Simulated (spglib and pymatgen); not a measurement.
Simulated powder pattern, Cu Kα, λ = 1.54184 Å (kinematic, ideal powder, no thermal factors, no anomalous dispersion; the 14 strongest lines at most, above 1 %, up to 2θ = 90°):

```csv
2θ (°),I/Imax (%)
30.86,17
33.66,100
36.34,19
41.18,13
42.66,24
53.57,6.0
56.68,22
58.41,4.7
59.01,8.6
64.20,12
64.29,4.4
67.53,13
78.62,12
80.25,7.2
```

Problem. Pick the candidate that matches the pattern.
A. TiC, Fm-3m (No. 225), a = b = c = 4.3314 Å, α = β = γ = 90.00°
B. Ti2Sb, I4/mmm (No. 139), a = b = 3.9207 Å, c = 14.7365 Å, α = β = γ = 90.00°
C. InSb, F-43m (No. 216), a = b = c = 6.6332 Å, α = β = γ = 90.00°
D. TiSb2, I4/mcm (No. 140), a = b = 6.7029 Å, c = 5.7960 Å, α = β = γ = 90.00°

Solution. D, TiSb2, I4/mcm (No. 140), a = b = 6.7029 Å, c = 5.7960 Å, α = β = γ = 90.00°

Other candidates: TiC, DFT-relaxed, Materials Project mp-631; InSb, DFT-relaxed, Materials Project mp-20012; Ti2Sb, DFT-relaxed, Materials Project mp-1206780.

Coordinates from mp-568 of the Materials Project (computed, not measured). Analysis: spglib and pymatgen, 0.01 Å.
